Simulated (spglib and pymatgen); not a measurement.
# CsPbF$_{3}$: one structure

This cell was written in a non-standard basis with a shifted origin.

```yaml
crystal:
  lattice:
    - [-6.89399, -3.98025, 5.34571]
    - [-3.44699, -1.99012, 10.69141]
    - [0.00000, 3.98025, -5.34571]
  atoms:
    - { symbol: Cs, position: [0.17606, 0.18897, 0.21197] }
    - { symbol: Cs, position: [0.67606, 0.18897, 0.21197] }
    - { symbol: F, position: [0.21991, 0.71117, 0.32597] }
    - { symbol: F, position: [0.11001, 0.71117, 0.71607] }
    - { symbol: F, position: [0.22401, 0.20707, 0.82187] }
    - { symbol: F, position: [0.72401, 0.59717, 0.60207] }
    - { symbol: F, position: [0.61001, 0.20707, 0.70787] }
    - { symbol: F, position: [0.71991, 0.59717, 0.09797] }
    - { symbol: Pb, position: [0.92574, 0.68961, 0.21197] }
    - { symbol: Pb, position: [0.42574, 0.68961, 0.21197] }
```

Problem. What is the symmetry of this crystal? Give space group, standard cell and sites.

Solution. Trigonal, point group 3m, Pearson symbol hR10; the primitive cell holds 10 atoms. Sites, in one of the equivalent choices of origin:

Space group R3c, hexagonal axes (No. 161); a = 6.894 Å, b = 6.894 Å, c = 16.037 Å, α = 90.00°, β = 90.00°, γ = 120.00°

```
atom  site  symmetry       x       y       z
----  ----  --------  ------  ------  ------
Cs      6a        3.  0.0000  0.0000  0.2580
Pb      6a        3.  0.0000  0.0000  0.0084
F      18b         1  0.2413  0.3686  0.0828
```

Coordinates from mp-20282 of the Materials Project (computed, not measured). Worked out with spglib and pymatgen to 0.01 Å.
